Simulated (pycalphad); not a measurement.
Source of the numbers: pycalphad with the COST 507 light-alloy database (1999); pressure 1 atm. The data set is of 1999 and partly superseded. Amounts are mole fractions of atoms. Kinetics are ignored, which matters at the lower temperatures.

### Question
Give the equilibrium state of Zr-3.8Al (at.%) at 600 K.

### Answer
```
T = 600.00 K, P = 101325 Pa, N = 1 mol of atoms
G = -30101 J/mol, H = 4484 J/mol, S = 57.64 J/(mol K)  (SER reference)
chemical potentials (J/mol): Zr -26774, Al -114318
phase             fraction      x(Zr)      x(Al)
HCP_A3              0.9069     0.9838     0.0162
ALZR3               0.0931     0.7500     0.2500
```

### Question
Give the equilibrium state of Zr-3.8Al (at.%) at 2000 K.

### Answer
```
T = 2000.00 K, P = 101325 Pa, N = 1 mol of atoms
G = -145536 J/mol, H = 54075 J/mol, S = 99.81 J/(mol K)  (SER reference)
chemical potentials (J/mol): Zr -143060, Al -208215
phase             fraction      x(Zr)      x(Al)
BCC_A2              0.9130     0.9677     0.0323
LIQUID              0.0870     0.9018     0.0982
```

Database names, with the compositions (at.%) that they take in these runs: ALZR3: Zr 75 Al 25. BCC_A2 is bcc; HCP_A3 is hcp.
